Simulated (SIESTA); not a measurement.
A self-consistent single point of SiO2 (P4_2/mnm, 6 atoms in the cell) with SIESTA.

Computed with GGA PBEsol, numerical atomic orbitals DZP, PseudoDojo PBEsol standard norm-conserving potentials (rewritten from UPF to PSML) (SIESTA 5.4.2).

```xyz
6
Lattice="4.2929 0.0000 0.0000 0.0000 4.2929 0.0000 0.0000 0.0000 2.7315" Properties=species:S:1:pos:R:3 pbc="T T T"
Si     2.1464     2.1464     1.3657
Si     0.0000     0.0000     0.0000
O      2.9756     2.9756     0.0000
O      1.3172     1.3172     0.0000
O      3.4636     0.8292     1.3657
O      0.8292     3.4636     1.3657
```

Reference input (self-consistent single point, DFT, GGA PBE, numerical atomic orbitals DZP, PseudoDojo PBE standard norm-conserving potentials (rewritten from UPF to PSML)): XC.functional = GGA; XC.authors = PBE; potentials = PseudoDojo PBE standard; PAO.BasisSize = DZP; PAO.EnergyShift = 0.005 Ry; MeshCutoff = 400 Ry; kgrid.MonkhorstPack = 8 8 12; OccupationFunction = FD; ElectronicTemperature = 10 K; MaxSCFIterations = 150; SCF.Mixer.Method = Pulay; SCF.Mixer.Weight = 0.25. This run's input differs from it in these lines:

```diff
@@ -1,2 +1,2 @@
-# files in the folder: Si.psml O.psml (PseudoDojo PBE standard)
+# files in the folder: Si.psml O.psml (PseudoDojo PBEsol standard)
 SystemName  SiO2
@@ -27,3 +27,3 @@
 XC.functional                GGA
-XC.authors                   PBE
+XC.authors                   PBEsol
 PAO.BasisSize                DZP
```

Log, with long lists cut:

```
        iscf     Eharris(eV)        E_KS(eV)     FreeEng(eV)     dDmax    Ef(eV) dHmax(eV)
   scf:    1    -2003.366900    -2026.772378    -2026.772378  1.691014 -8.024805  5.394844
   scf:    2    -2032.271511    -2029.925687    -2029.925687  0.105335 -7.392953  2.067765
   scf:    3    -2030.760223    -2030.521388    -2030.521388  0.093907 -4.309780  0.148886
   scf:    4    -2030.530366    -2030.526487    -2030.526487  0.026602 -4.341735  0.064465
   scf:    5    -2030.526529    -2030.526959    -2030.526959  0.011118 -4.323957  0.033759
   scf:    6    -2030.527353    -2030.527207    -2030.527207  0.002424 -4.323296  0.005572
   scf:    7    -2030.527218    -2030.527213    -2030.527213  0.000302 -4.322753  0.001996
   scf:    8    -2030.527215    -2030.527214    -2030.527214  0.000139 -4.322825  0.000601
   scf:    9    -2030.527214    -2030.527214    -2030.527214  0.000054 -4.322809  0.000002
   scf:   10    -2030.527214    -2030.527214    -2030.527214  0.000000 -4.322809  0.000001
SCF Convergence by DM+H criterion
max |DM_out - DM_in|         :     0.0000001659
max |H_out - H_in|      (eV) :     0.0000010835
SCF cycle converged after 10 iterations

Using DM_out to compute the final energy and forces

siesta: E_KS(eV) =            -2030.5272

siesta: E_KS - E_eggbox =     -2030.5272

siesta: Atomic forces (eV/Ang):
     1   -0.000000    0.000000    0.000000
     2    0.000000    0.000000    0.000000
     3   -0.180139   -0.180139   -0.000000
     4    0.180139    0.180139   -0.000000
     5    0.180139   -0.180139   -0.000000
     6   -0.180139    0.180139   -0.000000
   Tot   -0.000000    0.000000    0.000000
   Max    0.180139
   Res    0.120093    sqrt( Sum f_i^2 / 3N )
   Max    0.180139    constrained

   [... lines left out ...]
siesta: FreeEng =     -2030.527214
   [... lines left out ...]
siesta:     0.097039   -0.000000   -0.000000
siesta:    -0.000000    0.097039    0.000000
siesta:    -0.000000   -0.000000    0.096497

siesta: Cell volume =         50.337213 Ang**3

siesta: Pressure (static):
siesta:                Solid            Molecule  Units
siesta:          -0.00105492         -0.00108028  Ry/Bohr**3
siesta:          -0.09685844         -0.09918700  eV/Ang**3
siesta:        -155.18432155       -158.91509640  kBar
```

The run converged in 10 iterations. Against the reference run the pressure goes from -9.06 to -15.52 GPa, the largest force goes from 0.210 to 0.255 eV/Å and the gap on the mesh goes from 4.221 to 4.180 eV.

The starting cell comes from a database of computed structures (which also holds hypothetical and non-ambient phases and stackings), without a prior relaxation at this level. Its lattice was rescaled by a random factor within 2.5 % of one. Values carry the incompleteness of an atom-centred basis. With a pressure of about -16 GPa the cell is away from its equilibrium volume at this level.

Cost on one core of a shared machine: roughly 2 min.
